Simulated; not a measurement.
**Habitual settings against a tight run: NbCuSe2 (P1, 8 atoms in the cell)**

Self-consistent single point.

```
NbCuSe2
1.0
    3.57668     0.00000     0.00000
   -1.78834     3.09750     0.00000
    0.00000     0.00000    13.92233
Nb Cu Se
2 2 4
Direct
  0.67288   0.34868   0.74578
  0.32387   0.66414   0.24670
  0.64720   0.31593   0.96164
  0.33432   0.65771   0.45990
  0.66645   0.33929   0.36590
  0.33904   0.67477   0.87080
  0.34285   0.67270   0.63101
  0.67339   0.32678   0.13026
```

Level of theory: LDA (PW92), default PAW files made with PBE (plane waves).

Base settings: basis.ecutwfc = 420 eV; kpoints.mp_grid.grid = 5 5 2; hamiltonian.xc = lda; hamiltonian.pseudopotentials = {kind: paw} (the program's default PAW files); scf.occupations.method = methfessel_paxton; scf.occupations.width = 0.05 eV.

Tight run (finer mesh or higher cutoff; not a proven limit): basis.ecutwfc: 420 eV → 590 eV; kpoints.mp_grid.grid: 5 5 2 → 7 7 3; scf.convergence.dr2_threshold: default (1e-07 eV) → 1e-09 eV. It gave Fermi level (on the code's own zero) 12.84 eV; pressure -7.82 GPa; largest force (vector length) 0.733 eV/Å.

Quick runs, as changes from the base:
- A: the base itself
- B: basis.ecutwfc: 420 eV → 335 eV; kpoints.mp_grid.grid: 5 5 2 → 2 2 2; hamiltonian.xc: lda → pbesol; scf.occupations.method: methfessel_paxton → fermi_dirac; scf.occupations.width: 0.05 eV → 0.5 eV; kpoints.mp_grid.shift: default → 0.5 0.5 0.5; scf.convergence.dr2_threshold: default (1e-07 eV) → 0.001 eV [PBEsol]
- C: basis.ecutwfc: 420 eV → 250 eV; kpoints.mp_grid.grid: 5 5 2 → 1 1 1; scf.occupations.method: methfessel_paxton → fermi_dirac; scf.occupations.width: 0.05 eV → 0.2 eV; kpoints.mp_grid.shift: default → 0.5 0.5 0.5
- D: basis.ecutwfc: 420 eV → 250 eV; kpoints.mp_grid.grid: 5 5 2 → 3 3 3; hamiltonian.xc: lda → pbesol; scf.convergence.dr2_threshold: default (1e-07 eV) → 0.0001 eV [PBEsol]
- E: basis.ecutwfc: 420 eV → 210 eV; kpoints.mp_grid.grid: 5 5 2 → 2 2 2; scf.occupations.method: methfessel_paxton → gaussian; scf.occupations.width: 0.05 eV → 0.272 eV

Energies are extrapolated to zero smearing width, which holds to low order in the width alone.

Dashes: energy of B, D, another energy zero.

† marks runs with another functional, U, potentials or spin treatment: their distance from the tight run is not a convergence error alone.

The count of work is k-points × plane waves × bands × iterations; it is no time. 

Pressures in the table are the program's without its Pulay estimate, at a fixed set of plane waves; the tight run's value above holds the estimate.

The starting cell comes from a database of computed structures (which also holds hypothetical and non-ambient phases and stackings), without a prior relaxation at this level. Its atoms were displaced at random from the sites of space group no. 186. Spin polarisation is off. In the base run, with a pressure of about -8 GPa the cell is away from its equilibrium volume at this level. Without a gap this mesh is coarse (it stands for a supercell whose shortest vector is 18 Å).

```tsv
run	energy less tight (meV/atom)	pressure less tight (GPa)	largest miss in a force vector (eV/Å)	count of work / tight
A	0.7	-0.09	0.015	0.19
B†	–	3.55	0.452	0.016
C	583.4	-48.75	1.834	0.0046
D†	–	-46.99	0.285	0.042
E	4108.2	-163.49	0.798	0.028
```

Among the runs at the tight run's level, the energy misses run from 0.7 to 4108.2 meV/atom.

Left out of this page: 1 run of the series outside the window shown, repeating another row's setting, or not comparable.

Keys are those of the program.
